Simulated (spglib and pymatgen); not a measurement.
Space group P6₃/mmc (No. 194); a = b = 4.0630 Å, c = 6.1705 Å, α = β = 90.00°, γ = 120.00°

```csv
atom,site,symmetry,x,y,z
Ti,2a,-3m.,0.0000,0.0000,0.0000
Sb,2c,-6m2,0.3333,0.6667,0.2500
```

Decompose the zone-centre vibrations into irreducible representations and say which are IR or Raman active.

Point group 6/mmm, 4 atoms in the primitive cell, 12 modes. Γ = B1g + E2g + 2A2u + B2u + 2E1u + E2u. Acoustic: A2u + E1u. IR active: A2u + E1u. Raman active: E2g. Silent: B1g + B2u + E2u. (Labels as in phonopy's character tables, standard setting.)

Can this crystal be polar, piezoelectric or chiral, and how many independent tensor components has it?


```
Quantity                                                                                Value
------------------------  -------------------------------------------------------------------
Point group                                                                             6/mmm
Centre of inversion                                                                       yes
Chiral (Sohncke) group                                                                     no
Spontaneous polarisation                                                            forbidden
Dielectric tensor                                       2 independent; non-zero ε11, ε22, ε33
Piezoelectric tensor                                                                 all zero
Elastic tensor            5 independent; non-zero C11, C12, C13, C22, C23, C33, C44, C55, C66
```

(Cartesian frame: a along x, b in the xy plane; Voigt indices.)

Coordinates from mp-2187 of the Materials Project (computed, not measured). Analysis: spglib and pymatgen, 0.01 Å.
